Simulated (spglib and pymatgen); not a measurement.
A powder of Mg2GeB2Ir5 is tetragonal.

Simulated powder pattern, Co Kα, λ = 1.79026 Å (kinematic, ideal powder, no thermal factors, no anomalous dispersion; the 18 strongest lines at most, above 1 %, up to 2θ = 90°):

| 2θ (°) | I/Imax (%) |
|---|---|
| 24.54 | 49 |
| 34.98 | 45 |
| 35.65 | 86 |
| 40.08 | 56 |
| 43.76 | 36 |
| 44.69 | 19 |
| 46.15 | 76 |
| 48.08 | 24 |
| 50.31 | 52 |
| 50.81 | 100 |
| 54.71 | 56 |
| 59.64 | 52 |
| 63.18 | 24 |
| 73.90 | 18 |
| 75.50 | 20 |
| 84.46 | 26 |
| 84.85 | 18 |
| 85.88 | 17 |

Problem. Assign Miller indices and find the cell.

Solution. Centring P, a = b = 9.4175 Å, c = 2.9242 Å, α = β = γ = 90.00°. Lines: 24.54° (210), 34.98° (310), 35.65° (001), 40.08° (320), 43.76° (211), 44.69° (400), 46.15° (410), 48.08° (221), 50.31° (420), 50.81° (311), 54.71° (321), 59.64° (411), 63.18° (421), 73.90° (620), 75.50° (002), 84.46° (710)+(550), 84.85° (621), 85.88° (541). The structure behind the pattern has space group P4/mbm (No. 127); the lines alone need not fix it.

Structure: Materials Project mp-1106175, relaxed with DFT. Worked out with spglib and pymatgen to 0.01 Å.
